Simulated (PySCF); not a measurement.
Gas-phase reaction: 2 AgI + 2 H ⇌ Ag2 + 2 HI

Method: PySCF energies (xtb for GFN2) plus ideal-gas RRHO corrections (1 bar). † marks an energy on the PBE0/def2-TZVP geometry and frequencies; other levels use their own. MP2 freezes the core. Open shells (unrestricted): H (multiplicity 2); the rest are closed-shell singlets. GFN2 has no spin-polarisation term. B3LYP is the form with VWN-RPA correlation. Ag, I: scalar-relativistic def2 core potential, no spin-orbit coupling. MP2 isn't extrapolated to the basis-set limit; its ΔH°(298 K) is -245.4 kJ in def2-SVP and -276.9 kJ in def2-TZVPP. The harmonic model lacks anharmonicity and excited electronic states, which grow with temperature; levels with a mode under 35 cm⁻¹ are left out.

```tsv
level	ΔE electronic, kJ	ΔH°(298 K), kJ	ΔS°(298 K), J/K	ΔG°(1400 K), kJ
B3LYP/def2-TZVP†	-342	-320	-88	-178
BLYP/def2-TZVP†	-357	-335	-88	-193
GFN2-xTB	-428	-406	-87	-265
MP2/def2-SVP†	-267	-245	-88	-103
MP2/def2-TZVPP†	-299	-277	-88	-135
PBE/def2-SVP	-320	-299	-88	-157
PBE0/def2-QZVP†	-298	-276	-88	-134
PBE0/def2-SVP†	-292	-270	-88	-128
r2SCAN/def2-TZVP†	-313	-292	-88	-150
LDA/def2-TZVP†	-374	-352	-88	-210
```
ΔH° is lowest at GFN2-xTB and highest at MP2/def2-SVP†. No reference value is set beside these.
